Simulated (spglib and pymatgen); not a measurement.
**Ta3S2: a form to analyse**

```yaml
crystal:
  lattice:
    - [7.50009, 0.00000, 0.00000]
    - [0.00000, 8.66742, 2.82508]
    - [0.00000, -8.66742, 2.82508]
  atoms:
    - { symbol: Ta, position: [0.65784, 0.72808, 0.22808] }
    - { symbol: Ta, position: [0.34216, 0.22808, 0.72808] }
    - { symbol: Ta, position: [0.99438, 0.99568, 0.49568] }
    - { symbol: Ta, position: [0.00562, 0.49568, 0.99568] }
    - { symbol: Ta, position: [0.71971, 0.16778, 0.83388] }
    - { symbol: Ta, position: [0.28029, 0.83388, 0.16778] }
    - { symbol: Ta, position: [0.28029, 0.66778, 0.33388] }
    - { symbol: Ta, position: [0.71971, 0.33388, 0.66778] }
    - { symbol: Ta, position: [0.10448, 0.10224, 0.88560] }
    - { symbol: Ta, position: [0.89552, 0.88560, 0.10224] }
    - { symbol: Ta, position: [0.89552, 0.60224, 0.38560] }
    - { symbol: Ta, position: [0.10448, 0.38560, 0.60224] }
    - { symbol: S, position: [0.82836, 0.90943, 0.82695] }
    - { symbol: S, position: [0.17164, 0.82695, 0.90943] }
    - { symbol: S, position: [0.17164, 0.40943, 0.32695] }
    - { symbol: S, position: [0.82836, 0.32695, 0.40943] }
    - { symbol: S, position: [0.58468, 0.48729, 0.25305] }
    - { symbol: S, position: [0.41532, 0.25305, 0.48729] }
    - { symbol: S, position: [0.41532, 0.98729, 0.75305] }
    - { symbol: S, position: [0.58468, 0.75305, 0.98729] }
```

### Question
Give the reciprocal lattice vectors (with 2π) and the volume of the Brillouin zone.

### Answer
rows in 1/Å:
```
 0.8377   0.0000   0.0000
 0.0000   0.3625   1.1120
 0.0000  -0.3625   1.1120
```

Zone volume 0.6753 Å⁻³.

### Question
Reduce the Γ-centred 6×6×6 Monkhorst–Pack mesh by symmetry and time reversal: how many points are left?

### Answer
52 of 216.

Structure: Materials Project mp-1826, relaxed with DFT. Worked out with spglib and pymatgen to 0.01 Å.
